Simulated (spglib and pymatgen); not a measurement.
# BiSbPt: a form to analyse

BiSbPt: cubic, a = 6.6372 Å, b = 6.6372 Å, c = 6.6372 Å, α = 90.00°, β = 90.00°, γ = 90.00°.

Task: Give the spacings of the planes (1 -2 1) and (130) and the angle between them.

Result: d(1 -2 1) = 2.710 Å, d(130) = 2.099 Å, angle between normals 130.2°; both lie in the zone [-3 1 5].

Task: Give the spacings of the planes (301) and (0 1 -1) and the angle between them.

Result: d(301) = 2.099 Å, d(0 1 -1) = 4.693 Å, angle between normals 102.9°; both lie in the zone [-1 3 3].

Task: Give the spacings of the planes (1 -1 1) and (001) and the angle between them.

Result: d(1 -1 1) = 3.832 Å, d(001) = 6.637 Å, angle between normals 54.7°; both lie in the zone [-1 -1 0].

Coordinates from mp-1227441 of the Materials Project (computed, not measured). (spglib and pymatgen; tolerance 0.01 Å.)
